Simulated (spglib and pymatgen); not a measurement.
Simulated powder pattern, Cu Kα, λ = 1.54184 Å (kinematic, ideal powder, no thermal factors, no anomalous dispersion; the 14 strongest lines at most, above 1 %, up to 2θ = 90°):

```csv
2θ (°),I/Imax (%)
13.82,25
19.03,32
22.21,66
23.89,21
27.92,67
29.63,100
31.97,25
34.96,42
35.82,48
42.79,20
45.27,19
45.32,17
45.98,33
47.48,28
```

**Question.** Which structure gives this pattern?
A) Ce3Cu4(P2O)2, I4/mmm (No. 139), a = b = 3.8907 Å, c = 26.8378 Å, α = β = γ = 90.00°
B) Ba2Cu(PO4)2, C2/m (No. 12), a = 12.2348 Å, b = 5.1434 Å, c = 6.9159 Å, α = γ = 90.00°, β = 105.70°
C) Sr2Cu(PO4)2, C2/m (No. 12), a = 11.6515 Å, b = 5.1329 Å, c = 6.6795 Å, α = γ = 90.00°, β = 106.38°
D) Sr2Cu(BrO)2, I4/mmm (No. 139), a = b = 3.9940 Å, c = 18.9322 Å, α = β = γ = 90.00°

**Answer.** C, Sr2Cu(PO4)2, C2/m (No. 12), a = 11.6515 Å, b = 5.1329 Å, c = 6.6795 Å, α = γ = 90.00°, β = 106.38°

Other candidates: Sr2Cu(BrO)2, DFT-relaxed, Materials Project mp-546898; Ce3Cu4(P2O)2, DFT-relaxed, Materials Project mp-1213889; Ba2Cu(PO4)2, DFT-relaxed, Materials Project mp-9372.

Coordinates from mp-10950 of the Materials Project (computed, not measured). Worked out with spglib and pymatgen to 0.01 Å.
